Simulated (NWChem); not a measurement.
System: C₂H₃AlF₂; SMILES [F][Al]([F])[CH]=C

```xyz
8

Al    -0.0282     0.4804     0.0000
F     -0.9296     1.8700     0.0000
F      1.6208     0.6538     0.0000
C     -0.7901    -1.2809     0.0000
C      0.0079    -2.3606     0.0000
H     -1.8750    -1.4486     0.0000
H     -0.3886    -3.3840     0.0000
H      1.1013    -2.2771     0.0000
```
Atoms are numbered in this order, from 1.

Computed with NWChem. Medium grid unless said otherwise, to which SCAN and Minnesota functionals are sensitive. Structure relaxed at the PBE0/def2-SVP level.

Q: Order these by “orbital gap (eV)”, lowest first: KT2/def2-SVP; B3LYP/def2-SVP; M05-2X/def2-SVP; TPSSh/def2-SVP; M06-L/def2-SVP.

A: KT2/def2-SVP (5.16), M06-L/def2-SVP (5.59), TPSSh/def2-SVP (6.15), B3LYP/def2-SVP (6.75), M05-2X/def2-SVP (9.45)
